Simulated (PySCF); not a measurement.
Gas-phase reaction: SnF3 + 2 H2 = SnH4 + 3 F

Method: PySCF energies plus ideal-gas RRHO corrections (1 bar). † marks an energy on the PBE0/def2-TZVP geometry and frequencies. CCSD(T) freezes the core. Open shells (unrestricted): SnF3 (multiplicity 2), F (multiplicity 2); the rest are closed-shell singlets. Spin-orbit splitting is ignored; it lowers the true energy and changes the entropy of F. Sn: scalar-relativistic def2 core potential, no spin-orbit coupling. SnF3: computed as isolated molecules; such fragments, hydroxides, amides, oligomers or adducts are transient or little studied in the gas. CCSD(T) isn't extrapolated to the basis-set limit.

BLYP/def2-TZVP† gives ΔH°(298 K) = 1144 kJ.

What do CCSD(T)/def2-SVP†, ωB97X-V/def2-TZVP†, LDA/def2-TZVP† give?

CCSD(T)/def2-SVP†: 952 kJ; ωB97X-V/def2-TZVP†: 1068 kJ; LDA/def2-TZVP†: 1285 kJ. For scale, ΔH°(298 K) is 1144 kJ at this level, 1073 kJ at ωB97M-V/def2-TZVP†, and runs from 689 to 1285 kJ over the 17 levels computed.
